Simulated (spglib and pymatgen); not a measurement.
**LuMoClO4 structure problem**

Space group P-1 (No. 2); a = 5.940 Å, b = 6.501 Å, c = 6.940 Å, α = 73.47°, β = 77.85°, γ = 71.10°

```json
[
 {"atom": "Lu", "site": "2i", "symmetry": "1", "x": "0.2424", "y": "0.1984", "z": "0.8688"},
 {"atom": "Mo", "site": "2i", "symmetry": "1", "x": "0.3762", "y": "0.3558", "z": "0.2675"},
 {"atom": "Cl", "site": "2i", "symmetry": "1", "x": "0.0101", "y": "0.0250", "z": "0.2255"},
 {"atom": "O", "site": "2i", "symmetry": "1", "x": "0.0912", "y": "0.5229", "z": "0.1902"},
 {"atom": "O", "site": "2i", "symmetry": "1", "x": "0.3441", "y": "0.2501", "z": "0.5342"},
 {"atom": "O", "site": "2i", "symmetry": "1", "x": "0.5767", "y": "0.5256", "z": "0.2017"},
 {"atom": "O", "site": "2i", "symmetry": "1", "x": "0.4777", "y": "0.1297", "z": "0.1294"}
]
```

Task: Which reflections appear in the electron diffraction pattern down [001]?

Result: one of each Friedel pair, out to 0.55 1/Å (kinematic intensities, thin crystal, no double diffraction; above 0.5 % of the strongest):

| hkl | g (1/Å) | d (Å) | I (%) |
|---|---|---|---|
| 100 | 0.179 | 5.572 | 4.5 |
| 110 | 0.208 | 4.808 | 21 |
| 1 -1 0 | 0.278 | 3.602 | 100 |
| 120 | 0.332 | 3.012 | 4.9 |
| 020 | 0.334 | 2.990 | 2.2 |
| 210 | 0.351 | 2.851 | 11 |
| 200 | 0.359 | 2.786 | 0.5 |
| 220 | 0.416 | 2.404 | 3.8 |
| 1 -2 0 | 0.422 | 2.371 | 6.2 |
| 2 -1 0 | 0.437 | 2.290 | 6.3 |
| 130 | 0.483 | 2.071 | 2.2 |
| 030 | 0.502 | 1.993 | 0.6 |
| 310 | 0.517 | 1.935 | 0.8 |
| 230 | 0.528 | 1.893 | 11 |
| 300 | 0.538 | 1.857 | 4.5 |
| 320 | 0.548 | 1.825 | 9.6 |

The structure is the DFT-relaxed one (GGA, GGA+U or r2SCAN) of Materials Project entry mp-556010. By spglib and pymatgen, symprec 0.01 Å.
